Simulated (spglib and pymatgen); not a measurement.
Space group P2₁/c (No. 14); a = 6.9299 Å, b = 13.7201 Å, c = 5.7948 Å, α = 90.00°, β = 113.28°, γ = 90.00°

| atom | site | symmetry | x | y | z |
|---|---|---|---|---|---|
| Na | 4e | 1 | 0.6039 | 0.1395 | 0.0447 |
| Na | 4e | 1 | 0.2139 | 0.0578 | 0.3521 |
| Ti | 4e | 1 | 0.0214 | 0.8171 | 0.3374 |
| S | 4e | 1 | 0.1916 | 0.4417 | 0.3522 |
| S | 4e | 1 | 0.6396 | 0.3570 | 0.0588 |
| O | 4e | 1 | 0.0201 | 0.2086 | 0.3687 |

**Question.** Which lines does a powder of this crystal give with Mo Kα radiation (λ = 0.71073 Å)?

**Answer.** Simulated powder pattern, Mo Kα, λ = 0.71073 Å (kinematic, ideal powder, no thermal factors, no anomalous dispersion; the 30 strongest lines at most, above 1 %, up to 2θ = 45°):

| 2θ (°) | d (Å) | I/Imax (%) | hkl |
|---|---|---|---|
| 5.94 | 6.860 | 9.3 | (020) |
| 6.40 | 6.366 | 56 | (100) |
| 7.06 | 5.775 | 13 | (110) |
| 8.74 | 4.666 | 20 | (120) |
| 9.69 | 4.206 | 30 | (021) |
| 9.81 | 4.156 | 39 | (-1 2 1) |
| 10.98 | 3.714 | 17 | (130) |
| 11.76 | 3.469 | 28 | (031) |
| 11.89 | 3.430 | 14 | (040) |
| 13.16 | 3.101 | 27 | (210) |
| 13.52 | 3.020 | 19 | (140) |
| 14.09 | 2.896 | 100 | (-1 0 2) |
| 14.14 | 2.887 | 59 | (220) |
| 14.79 | 2.762 | 17 | (131) |
| 15.64 | 2.613 | 30 | (230)+(012) |
| 16.21 | 2.520 | 59 | (150) |
| 18.48 | 2.213 | 9.8 | (-1 4 2) |
| 19.51 | 2.097 | 11 | (310) |
| 19.57 | 2.091 | 18 | (-3 1 2) |
| 20.19 | 2.027 | 23 | (320) |
| 20.24 | 2.022 | 13 | (-3 2 2) |
| 20.89 | 1.960 | 9.7 | (132) |
| 21.44 | 1.911 | 36 | (052) |
| 21.65 | 1.892 | 15 | (-2 5 2) |
| 22.06 | 1.857 | 11 | (260) |
| 23.20 | 1.767 | 9.3 | (-1 3 3)+(-3 5 1) |
| 23.86 | 1.719 | 11 | (212) |
| 24.78 | 1.656 | 17 | (180) |
| 24.99 | 1.643 | 9.9 | (-4 2 2) |
| 26.41 | 1.555 | 10 | (360) |

Structure: Materials Project mp-557845, relaxed with DFT. By spglib and pymatgen, symprec 0.01 Å.
